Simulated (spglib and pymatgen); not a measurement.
KBaMnO4 in Pnma

```cif
data_Ba4K4Mn4O16
_chemical_formula_sum 'K4 Ba4 Mn4 O16'
_space_group_name_H-M_alt 'Pnma'
_space_group_IT_number 62
_space_group_name_Hall '-P 2ac 2n'
_cell_length_a 7.91167
_cell_length_b 5.91411
_cell_length_c 10.44420
_cell_angle_alpha 90.000
_cell_angle_beta 90.000
_cell_angle_gamma 90.000
loop_
_atom_site_label
_atom_site_type_symbol
_atom_site_symmetry_multiplicity
_atom_site_Wyckoff_symbol
_atom_site_fract_x
_atom_site_fract_y
_atom_site_fract_z
_atom_site_occupancy
K1 K 4 c 0.33992 0.25000 0.08139 1
Ba1 Ba 4 c 0.00778 0.25000 0.80778 1
Mn1 Mn 4 c 0.26772 0.25000 0.41809 1
O1 O 4 c 0.19577 0.25000 0.57421 1
O2 O 8 d 0.19913 0.01003 0.34165 1
O3 O 4 c 0.48451 0.25000 0.42065 1
```

Task: Decompose the zone-centre vibrations into irreducible representations and say which are IR or Raman active.

Result: Point group mmm, 28 atoms in the primitive cell, 84 modes. Γ = 13Ag + 8B1g + 13B2g + 8B3g + 8Au + 13B1u + 8B2u + 13B3u. Acoustic: B1u + B2u + B3u. IR active: 12B1u + 7B2u + 12B3u. Raman active: 13Ag + 8B1g + 13B2g + 8B3g. Silent: 8Au. (Labels as in phonopy's character tables, standard setting.)

Task: State what symmetry allows for the dielectric, piezoelectric and elastic tensors.

Result: 
- Point group = mmm
- Centre of inversion = yes
- Chiral (Sohncke) group = no
- Spontaneous polarisation = forbidden
- Dielectric tensor = 3 independent; non-zero ε11, ε22, ε33
- Piezoelectric tensor = all zero
- Elastic tensor = 9 independent; non-zero C11, C12, C13, C22, C23, C33, C44, C55, C66

(Cartesian frame: a along x, b in the xy plane; Voigt indices.)

Coordinates from mp-1192441 of the Materials Project (computed, not measured). (spglib and pymatgen; tolerance 0.01 Å.)
